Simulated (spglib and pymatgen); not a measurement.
Simulated powder pattern, Cu Kα, λ = 1.54184 Å (kinematic, ideal powder, no thermal factors, no anomalous dispersion; the 14 strongest lines at most, above 1 %, up to 2θ = 90°):

```tsv
2θ (°)	I/Imax (%)
21.17	23
24.49	25
25.52	33
31.00	56
32.59	54
35.67	100
35.70	72
37.11	21
52.44	28
55.13	29
58.16	28
58.69	25
71.51	17
87.36	18
```

Task: To which candidate does the pattern belong?
(A) Er2Si4Mo3, P2₁/c (No. 14), a = 6.8117 Å, b = 6.8762 Å, c = 6.6923 Å, α = γ = 90.00°, β = 108.81°
(B) Er2Si2O7, P2₁/c (No. 14), a = 4.6976 Å, b = 10.7135 Å, c = 5.5249 Å, α = γ = 90.00°, β = 96.13°
(C) Dy5Si3C, P6₃/mcm (No. 193), a = b = 8.4643 Å, c = 6.3824 Å, α = β = 90.00°, γ = 120.00°
(D) Er5Si3C, P6₃/mcm (No. 193), a = b = 8.3929 Å, c = 6.2847 Å, α = β = 90.00°, γ = 120.00°

Result: D, Er5Si3C, P6₃/mcm (No. 193), a = b = 8.3929 Å, c = 6.2847 Å, α = β = 90.00°, γ = 120.00°

Other candidates: Er2Si2O7, DFT-relaxed, Materials Project mp-7624; Er2Si4Mo3, DFT-relaxed, Materials Project mp-1106326; Dy5Si3C, DFT-relaxed, Materials Project mp-1105665.

Structure: Materials Project mp-1189015, relaxed with DFT. By spglib and pymatgen, symprec 0.01 Å.
